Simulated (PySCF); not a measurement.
C4H6N2, SMILES N#C/C=C\CN.

Geometry optimised at B3LYP-D3(BJ)/def2-SVP. One conformer was computed; it need not be the lowest.

Level of theory: SMD-ωB97X/6-31G* (PySCF).

Solvation free energies are E(SMD) − E(gas) at the gas-phase geometry, for 1 M in both phases. In vacuum the dipole moment is 3.09 D.

```json
[
 {"solvent": "water", "ΔG(solv) (kcal/mol)": "-6.8", "its non-electrostatic (CDS) part": "3.5", "dipole (D)": "4.10"},
 {"solvent": "1-octanol", "ΔG(solv) (kcal/mol)": "-7.0", "its non-electrostatic (CDS) part": "1.9", "dipole (D)": "3.97"},
 {"solvent": "n-hexane", "ΔG(solv) (kcal/mol)": "-3.9", "its non-electrostatic (CDS) part": "-0.1", "dipole (D)": "3.48"}
]
```
